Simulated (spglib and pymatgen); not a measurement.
DyNbO$_{4}$: monoclinic, a = 7.0959 Å, b = 10.9971 Å, c = 5.1117 Å, α = 90.00°, β = 131.80°, γ = 90.00°.

Question: Compute d for (2 -1 3) and (230) and their interplanar angle.

Answer: d(2 -1 3) = 0.925 Å, d(230) = 2.145 Å, angle between normals 51.1°; both lie in the zone [-9 6 8].

Question: Compute d for (3 0 -1) and (3 -2 0) and their interplanar angle.

Answer: d(3 0 -1) = 2.282 Å, d(3 -2 0) = 1.679 Å, angle between normals 31.6°; both lie in the zone [-2 -3 -6].

Question: Give the spacings of the planes (213) and (023) and the angle between them.

Answer: d(213) = 0.925 Å, d(023) = 1.238 Å, angle between normals 17.1°; both lie in the zone [-3 -6 4].

Structure: Materials Project mp-556639, relaxed with DFT. (spglib and pymatgen; tolerance 0.01 Å.)
